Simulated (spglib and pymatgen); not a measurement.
Simulated powder pattern, Cu Kα1, λ = 1.54056 Å (kinematic, ideal powder, no thermal factors, no anomalous dispersion; the 14 strongest lines at most, above 1 %, up to 2θ = 90°):

| 2θ (°) | I/Imax (%) |
|---|---|
| 25.72 | 43 |
| 27.09 | 93 |
| 27.82 | 46 |
| 29.30 | 100 |
| 38.25 | 46 |
| 42.33 | 34 |
| 46.79 | 19 |
| 48.77 | 26 |
| 50.14 | 28 |
| 51.41 | 37 |
| 54.91 | 29 |
| 55.32 | 15 |
| 67.22 | 18 |
| 69.89 | 18 |

### Question
To which candidate does the pattern belong?
A) PbF2, Pnma (No. 62), a = 6.4081 Å, b = 3.8796 Å, c = 7.6638 Å, α = β = γ = 90.00°
B) TePb, Fm-3m (No. 225), a = b = c = 6.5418 Å, α = β = γ = 90.00°
C) PbF3, P4₂/mcm (No. 132), a = b = 5.3422 Å, c = 8.8780 Å, α = β = γ = 90.00°
D) PbS, Cmcm (No. 63), a = 4.1599 Å, b = 11.9826 Å, c = 4.2793 Å, α = β = γ = 90.00°

### Answer
A, PbF2, Pnma (No. 62), a = 6.4081 Å, b = 3.8796 Å, c = 7.6638 Å, α = β = γ = 90.00°

Other candidates: TePb, DFT-relaxed, Materials Project mp-19717; PbF3, DFT-relaxed, Materials Project mp-20652; PbS, DFT-relaxed, Materials Project mp-1018115.

Structure: Materials Project mp-2511, relaxed with DFT. Analysis: spglib and pymatgen, 0.01 Å.
